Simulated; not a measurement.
# S on Ni(100): change of the work function, part 4 of 5

Aim: the work function of Ni(100) at several coverages of S (hollow site), and the dipole that each adsorbate carries.

unnamed code; plane-wave DFT, PBE, unnamed-code PAW (the session's first sound run).

So far, work function, upper face (eV): step 2 (the clean slab) 4.88; step 3 (17 atoms, coverage 0.25 ML, cell 2x2) 5.17; step 4 (18 atoms, coverage 0.5 ML, cell 2x2) 5.10.

## 5. Adsorbate added, k-mesh 12×12×1, coverage 1 ML

System of this step: Ni4S (S/Ni(100)). The cell holds 5 atoms: 4 Ni and 1 S. Cell: a = 2.489 Å, b = 2.489 Å, c = 24.874 Å, α = 90.0°, β = 90.0°, γ = 90.0°. Vacuum lies along c.

Another coverage, to see how the dipoles act on each other as their distance changes.

File input.yaml:

```yaml
crystal:
  lattice:
    - [2.4890158698, 0.0, 0.0]
    - [0.0, 2.4890158698, 0.0]
    - [0.0, 0.0, 24.8739185751]
  atoms:
    - { symbol: Ni, position: [0.5, 0.5, 0.3618247753], spin: 0.76 }
    - { symbol: Ni, position: [0.0, 0.0, 0.4325816203], spin: 0.69 }
    - { symbol: Ni, position: [0.5, 0.5, 0.5042288943], spin: 0.7 }
    - { symbol: Ni, position: [0.0, 0.0, 0.5723111362], spin: 0.76 }
    - { symbol: S, position: [0.5, 0.5, 0.6381752247] }
magnetization:
  spin_polarized: true
kpoints:
  mp_grid: { grid: [12, 12, 1] }
hamiltonian:
  xc: pbe
scf:
  occupations: { method: fermi_dirac, width: 0.1 }
  convergence: { dr2_threshold: 1.0e-08 }
efield:
  axis: 3
  dipole_correction: true
  ramp_position: 0.97
  ramp_width: 0.06
relax:
  f_tol: 0.02
  max_steps: 60
  constraints: [{ sites: [0, 1] }]
output:
  bader: true
  write_potential: true
  write_density: true
  volumetric_format: npy
```

Command:

```console
dft run input.yaml --threads 4 --pin off --max-ram 12288MiB --backend cpu --events-out ev --progress --plain --runs-dir out
```

Numbers of over 12 decimals in the logs are rounded to 6 here.

The program printed:

```text
[...]
Crystal: 5 atoms, lattice volume = 154.099 Å³
Basis set: ecut = 420 eV, 2987 PW (Γ), exchange–correlation on 36×36×360 points (8 copies of the dense FFT grid, shifted against one another)
Bands: 49, of which v1, the nominal top of the filled ones, is band 39 counted from 1 (38 counted from 0)
[...]
--- Bader charges: 5 sites ---
  site symbol  charge [e]  shift [e]    m [muB]
     0     Ni     -0.0138     0.0001     0.7396
     1     Ni      0.0170     0.0001     0.6481
     2     Ni      0.0028     0.0000     0.6176
     3     Ni      0.2232     0.0030     0.1389
     4      S     -0.2290     0.0031     0.0183
  estimated error of the sums over rays = 4.6e-4 e
[key lines of the parts left out:]
SCF converged after 12 iterations
Magnetization: 2.1624 μB (40.0812 up, 37.9188 down)
Free energy (F): -24259.579062 eV
Fermi energy:    3.307469 eV
Dipole field:    D = 0.020122 V/Å  (p = 0.017136 e·Å, saw-weighted, corrected)
Work function:   Φ+ = 4.4251 eV   Φ− = 4.9256 eV
```

The job ended after 89 s (4 threads of Arm Neoverse V2, shared host; peak memory 0.67 GiB; 5.8 min of CPU time).

Step by step:

```
step  energy less that of the first step (eV)  largest force component (eV/Å)
   1                                   0.0000                          0.8485
   2                                  -0.0306                          0.5317
   3                                  -0.0526                          0.1893
   4                                  -0.0545                          0.1199
   5                                  -0.0566                          0.0105
```

The run keeps the 8 symmetry operations that it works with, so distortions that break them were not tested.

The atoms that moved most (Å):

```
atom     dx     dy      dz  length
 Ni4  0.000  0.000   0.128   0.128
  S5  0.000  0.000   0.075   0.075
 Ni3  0.000  0.000  -0.025   0.025
```

The relaxation took 5 steps and lowered the energy by 0.057 eV; the largest force on the free atoms ends at 0.010 eV/Å.

The covered face has 4.43 eV, -0.46 eV against the clean one; the bare back face has moved by +0.04 eV, a measure of how thin the slab is.

## 6. Work function against coverage

This step: plane-wave DFT, PBE, unnamed-code PAW; work function against coverage (unnamed code).

The runs are now put side by side.

Numbers from this step:

```yaml
work_function_of_the_clean_face: 4.883 eV
largest_change_of_the_work_function: -0.4577 eV
```

Work function of the covered face against coverage:

```
coverage (adsorbates/nm²)  work function of the covered face (eV)
                     0.00                                    4.88
                     4.04                                    5.17
                     8.07                                    5.10
                    16.14                                    4.43
```

The dipole per adsorbate comes from the change of the cell's dipole. Coverage, by row:

```
coverage (1/nm²)  coverage (ML)  work function (eV)  change (eV)  dipole per adsorbate, positive end outwards (debye)  mean height of the added atoms over the highest substrate atom (Å)
           4.035           0.25               5.169       0.2861                                               -0.183                                                               1.277
           8.071            0.5               5.103       0.2201                                               -0.061                                                               1.298
           16.14              1               4.425      -0.4577                                                0.082                                                               1.585
```

## 7. The 0.25 ML cell at another level of theory

This step: plane-wave DFT, PBE, JTH PAW (unnamed code).

System of this step: Ni16S (S/Ni(100)). The cell holds 17 atoms: 16 Ni and 1 S. Cell: a = 4.978 Å, b = 4.978 Å, c = 24.874 Å, α = 90.0°, β = 90.0°, γ = 90.0°. Vacuum lies along c.

The geometry is kept and the functional is PBE; other changes against the main runs: JTH PAW files and cutoff 420 → n/a.

File input.yaml:

```yaml
crystal:
  lattice:
    - [4.9780317396, 0.0, 0.0]
    - [0.0, 4.9780317396, 0.0]
    - [0.0, 0.0, 24.8739185751]
  atoms:
    - { symbol: Ni, position: [0.25, 0.25, 0.3618247753], spin: 0.7 }
    - { symbol: Ni, position: [0.0, 0.0, 0.4325816203], spin: 0.7 }
    - { symbol: Ni, position: [0.25, 0.25, 0.5021546781], spin: 0.7 }
    - { symbol: Ni, position: [-0.0027396802, -0.0027396802, 0.5741931175], spin: 0.7 }
    - { symbol: Ni, position: [0.25, 0.75, 0.3618247753], spin: 0.7 }
    - { symbol: Ni, position: [0.0, 0.5, 0.4325816203], spin: 0.7 }
    - { symbol: Ni, position: [0.25, 0.75, 0.5039388554], spin: 0.7 }
    - { symbol: Ni, position: [-0.0027396802, 0.5027396802, 0.5741931175], spin: 0.7 }
    - { symbol: Ni, position: [0.75, 0.25, 0.3618247753], spin: 0.7 }
    - { symbol: Ni, position: [0.5, 0.0, 0.4325816203], spin: 0.7 }
    - { symbol: Ni, position: [0.75, 0.25, 0.5039388554], spin: 0.7 }
    - { symbol: Ni, position: [0.5027396802, -0.0027396802, 0.5741931175], spin: 0.7 }
    - { symbol: Ni, position: [0.75, 0.75, 0.3618247753], spin: 0.7 }
    - { symbol: Ni, position: [0.5, 0.5, 0.4325816203], spin: 0.7 }
    - { symbol: Ni, position: [0.75, 0.75, 0.5042787829], spin: 0.7 }
    - { symbol: Ni, position: [0.5027396802, 0.5027396802, 0.5741931175], spin: 0.7 }
    - { symbol: S, position: [0.25, 0.25, 0.6255345996] }
magnetization:
  spin_polarized: true
kpoints:
  mp_grid: { grid: [6, 6, 1] }
hamiltonian:
  xc: pbe
  pseudopotentials: { kind: paw, source: jth }
scf:
  occupations: { method: fermi_dirac, width: 0.1 }
  convergence: { dr2_threshold: 1.0e-08 }
efield:
  axis: 3
  dipole_correction: true
  ramp_position: 0.97
  ramp_width: 0.06
output:
  write_potential: true
  write_density: true
  volumetric_format: npy
```

The program printed:

```text
Warning: <dir> the checks of this Ni dataset prove no rule for summing its radial tables, as where they were carried onto another mesh than they were made on, and Gregory's rule is taken, under which a leading mesh point left out moves its sums only by what lay on the interval it spanned. That does not make them correct, and they differ from Quantum ESPRESSO's on this file; a re-export a fraction of a mesh step off can move them. hamiltonian.pseudopotentials.radial_quadrature: simpson_from_first_knot sums it by `pw.x`'s rule; on a PAW file no value gives `pw.x`'s numbers. What more to know: hamiltonian.pseudopotentials.radial_quadrature, in the input reference
Warning: <dir> the checks of this S dataset prove no rule for summing its radial tables, as where they were carried onto another mesh than they were made on, and Gregory's rule is taken, under which a leading mesh point left out moves its sums only by what lay on the interval it spanned. That does not make them correct, and they differ from Quantum ESPRESSO's on this file; a re-export a fraction of a mesh step off can move them. hamiltonian.pseudopotentials.radial_quadrature: simpson_from_first_knot sums it by `pw.x`'s rule; on a PAW file no value gives `pw.x`'s numbers. What more to know: hamiltonian.pseudopotentials.radial_quadrature, in the input reference
Engine: dft, aarch64-unknown-linux-gnu
Pseudopotentials: kind: paw
Pseudopotential: Ni, paw, valence charge 18, recommended cutoff 2400 eV (normal), Ni.paw
Pseudopotential: S, paw, valence charge 6, recommended cutoff 780 eV (normal), S.paw
Functional definition: PBE
  parameter kappa = 0.804
  parameter beta = 0.066725
  exchange = pbe_x(kappa = kappa, mu = beta*pi^2/3)
  correlation = pbe_c(beta = beta)
name one with --spill-dir DIR, on a local disk that has 6.77 GiB free on top of a fifth of its size, which is kept free (a 1 TiB disk: 211.57 GiB free)
with nothing else changed it takes a maximum of at least 16.28 GiB, with nothing to spare, and 17.91 GiB leaves up to a tenth: --max-ram 17.91GiB where that set the maximum, else more of the term that did, and with no share typed, where 17.91 GiB is over 0.88 of the host's memory or its container's limit, a share of 0.88 or more that holds the maximum too (--max-ram-frac F), where one does; The budget is ten eleventh [...]
```

Run time: 2.5 s. Hardware: 4 threads; peak memory 0.55 GiB.

The run ended with an error.

## 8. The 0.25 ML cell at another level of theory, functional revpbe

This step: plane-wave DFT, revPBE, unnamed-code PAW (unnamed code).

The geometry is kept and the functional is revPBE.

input.yaml: that of step 7 with these lines changed.

```diff
@@ -28,4 +28,3 @@
 hamiltonian:
-  xc: pbe
-  pseudopotentials: { kind: paw, source: jth }
+  xc: revpbe
 scf:
```

The program printed:

```text
[...]
Crystal: 17 atoms, lattice volume = 616.396 Å³
Basis set: ecut = 420 eV, 12111 PW (Γ)
Bands: 184, of which v1, the nominal top of the filled ones, is band 147 counted from 1 (146 counted from 0)
Symmetry: 8 space group operations
k-points: 10 of 36
[...]
Starting moments: Σ|m| = 11.2 μB on 16 of 17 sites
[...]
SCF iter   1: F=—  HF=-94377.502949 eV  |F-HF|=—  |Δ(HF+E_count)|=         —  Δρ=2.56e-2 (↑2.02e-2 ↓2.56e-2)  dr2=1.50e1  dr2_m=2.05e0  M=12.418 μB ∫|m|=13.009 μB  β_m=1.00  ethr=3.10e-3  p=-0.000 e·Å  D=-3.54e-6 V/Å  ΔV_dip=0.00 eV  dr2_dipole=2.06e-2  V_vac-E_F(+/−)=6.97/6.97 eV  ⟨swp⟩=12.2  Hψ=20679  notcnv=0  defer=184
[...]
SCF iter  18: F=-94393.999058 eV  HF=-94393.999058 eV  |F-HF|=3.81e-9  |Δ(HF+E_count)|=  1.89e-10  Δρ=3.97e-7 (↑1.55e-7 ↓3.97e-7)  dr2=1.87e-9  dr2_m=1.10e-10  M=9.823 μB ∫|m|=11.175 μB  ethr=1.00e-12  p=-0.043 e·Å  D=-1.27e-2 V/Å  ΔV_dip=0.32 eV  dr2_dipole=3.68e-11  V_vac-E_F(+/−)=5.06/4.74 eV  ⟨swp⟩=13.8  Hψ=18029  notcnv=0
SCF 1 converged in 18 iterations: F = -94393.999058 eV  dr2 = 1.87e-9
[...]
SCF converged after 18 iterations
Magnetization: 9.8226 μB (151.9113 up, 142.0887 down)
Absolute magnetization: 11.1856 μB (∫|ρ↑−ρ↓|, with the PAW one-centre terms)
[...]
Per-site moments (μB) at R_I (Å): [(0.807168, 1.026719), (0.707084, 1.018167), (0.782135, 1.018167), (0.441362, 0.903437), (0.750826, 1.026719), (0.707084, 1.018167), (0.689040, 1.023110), (0.441362, 0.903437), (0.750826, 1.026719), (0.707084, 1.018167), (0.689040, 1.023110), (0.441362, 0.903437), (0.783220, 1.026719), (0.707084, 1.018167), (0.512464, 1.014981), (0.441362, 0.903437), (0.029267, 0.903437)]
Free energy (F): -94393.999058 eV
[...]
Internal energy: -94393.078399 eV  (E = F + TS)
E sigma→0 (E₀):  -94393.538729 eV
Entropy (-TS):   -0.920660 eV (-54.156 meV/atom)
Fermi energy:    2.040564 eV
Dipole field:    D = -0.012731 V/Å  (p = -0.043366 e·Å, saw-weighted, corrected)
Work function:   Φ+ = 5.0579 eV   Φ− = 4.7412 eV
[...]
--- Band table (eV; the first three rows and the last of 20) ---
  k-point 0 ↑: bands = [... 143 lower, 1.5282, 1.5732, 1.5887, 1.6107, 1.7974, 1.7974, 1.8303, 1.8647, ... 33 higher]
  k-point 1 ↑: bands = [... 143 lower, 1.4424, 1.4576, 1.4592, 1.5217, 1.6161, 1.7067, 1.7140, 1.9214, ... 33 higher]
  k-point 2 ↑: bands = [... 143 lower, 1.3848, 1.4096, 1.4297, 1.4446, 1.5047, 1.5174, 1.5261, 1.6814, ... 33 higher]
  k-point 9 ↓: bands = [... 143 lower, 1.7846, 1.8204, 2.0533, 2.0533, 2.2523, 2.2972, 2.3314, 2.3314, ... 33 higher]
```

It took 2.8 min on 4 threads; peak memory 3.7 GiB; 11 min of CPU time.

In the SCF lines HF is the Harris–Foulkes energy and dr2 the Hartree energy of the density residual, in eV; the loop may stop once dr2 is under the threshold and the program's other checks hold. Hψ counts applications of the Hamiltonian.

Numbers from this step:

| Property | Result |
| --- | --- |
| energy at zero smearing | -94393.5387 eV |
| total moment | 9.823 μB |
| work function, upper face | 5.058 eV |
| work function, lower face | 4.741 eV |
| dipole along the normal | -0.04337 e·Å |
| step between the vacuum levels | 0.3166 eV |

Site moment by atom:

```
atom  site moment (μB)
 Ni1             0.807
 Ni2             0.707
 Ni3             0.782
 Ni4             0.441
 Ni5             0.751
 Ni6             0.707
 Ni7             0.689
 Ni8             0.441
 Ni9             0.751
Ni10             0.707
Ni11             0.689
Ni12             0.441
Ni13             0.783
Ni14             0.707
Ni15             0.512
Ni16             0.441
 S17             0.029
```

The work function comes to 5.06 eV, -0.11 eV from the first level.

## 9. The 0.25 ML cell at another level of theory, functional RPBE

This step: plane-wave DFT, RPBE, unnamed-code PAW (unnamed code).

The geometry is kept and the functional is RPBE.

input.yaml: that of step 8 with these lines changed.

```diff
@@ -28,3 +28,3 @@
 hamiltonian:
-  xc: revpbe
+  xc: rpbe
 scf:
```

The program printed:

```text
[...]
Crystal: 17 atoms, lattice volume = 616.396 Å³
Basis set: ecut = 420 eV, 12111 PW (Γ)
Bands: 184, of which v1, the nominal top of the filled ones, is band 147 counted from 1 (146 counted from 0)
Symmetry: 8 space group operations
k-points: 10 of 36
[...]
k-point 1 ↑: bands = [... 143 lower, 1.4598, 1.4749, 1.4768, 1.5392, 1.6345, 1.7249, 1.7314, 1.9402, ... 33 higher]
  k-point 2 ↑: bands = [... 143 lower, 1.4032, 1.4271, 1.4481, 1.4620, 1.5222, 1.5344, 1.5433, 1.7009, ... 33 higher]
  k-point 9 ↓: bands = [... 143 lower, 1.8085, 1.8475, 2.0791, 2.0791, 2.2794, 2.3244, 2.3585, 2.3585, ... 33 higher]
[key lines of the parts left out:]
SCF converged after 17 iterations
Magnetization: 9.8715 μB (151.9358 up, 142.0642 down)
Free energy (F): -94418.166297 eV
Fermi energy:    2.065407 eV
Dipole field:    D = -0.013398 V/Å  (p = -0.045640 e·Å, saw-weighted, corrected)
Work function:   Φ+ = 5.0503 eV   Φ− = 4.7171 eV
```

Run time: 2.8 min. Hardware: 4 threads; peak memory 3.7 GiB; 11 min of CPU time.

The work function comes to 5.05 eV, -0.12 eV from the first level.

## 10. The 0.25 ML cell at another level of theory, functional LDA

This step: plane-wave DFT, LDA, unnamed-code PAW (unnamed code).

The geometry is kept and the functional is LDA.

input.yaml: that of step 9 with these lines changed.

```diff
@@ -28,3 +28,3 @@
 hamiltonian:
-  xc: rpbe
+  xc: lda
 scf:
```

The program printed:

```text
[...]
Crystal: 17 atoms, lattice volume = 616.396 Å³
Basis set: ecut = 420 eV, 12111 PW (Γ)
Bands: 184, of which v1, the nominal top of the filled ones, is band 147 counted from 1 (146 counted from 0)
Symmetry: 8 space group operations
k-points: 10 of 36
[...]
k-point 1 ↑: bands = [... 143 lower, 1.0543, 1.0708, 1.0730, 1.1385, 1.2211, 1.3033, 1.3279, 1.5177, ... 33 higher]
  k-point 2 ↑: bands = [... 143 lower, 0.9869, 1.0195, 1.0353, 1.0578, 1.1193, 1.1397, 1.1435, 1.2768, ... 33 higher]
  k-point 9 ↓: bands = [... 143 lower, 1.2852, 1.3267, 1.5515, 1.5515, 1.7164, 1.7558, 1.7931, 1.7931, ... 33 higher]
[key lines of the parts left out:]
SCF converged after 20 iterations
Magnetization: 8.9845 μB (151.4922 up, 142.5078 down)
Free energy (F): -93237.590638 eV
Fermi energy:    1.552653 eV
Dipole field:    D = -0.008113 V/Å  (p = -0.027636 e·Å, saw-weighted, corrected)
Work function:   Φ+ = 5.4554 eV   Φ− = 5.2536 eV
```

Elapsed: 3.4 min, on 4 threads; peak memory 3.7 GiB; 13 min of CPU time.

The work function comes to 5.46 eV, +0.29 eV from the first level.

## 11. Comparing the runs

Times are for 4 threads of Arm Neoverse V2, shared host. The runs compared:

```
no.  functional  work function, upper face (eV)  dipole along the normal (e·Å)     time  memory (GiB)
  1      revpbe                           5.058                       -0.04337  2.8 min           3.7
  2        rpbe                           5.050                       -0.04564  2.8 min           3.7
  3         lda                           5.455                       -0.02764  3.4 min           3.7
```

(Part 4 of 5 ends here.)

[Logs are printed without paths, hosts, clocks, repeated set-up lines and the standing remarks that a program may print on its own settings, such as how far it seeks lower states.]

[Hosts, paths, dates, database ids (printed as entryN), source tags and the programs' standing remarks are cut or masked in the printed files.]

[Maps of the electrostatic potential energy from the unnamed code leave out the sawtooth potential of an applied field or a dipole correction, so their vacuum need not be flat; planar profiles and work functions include it.]
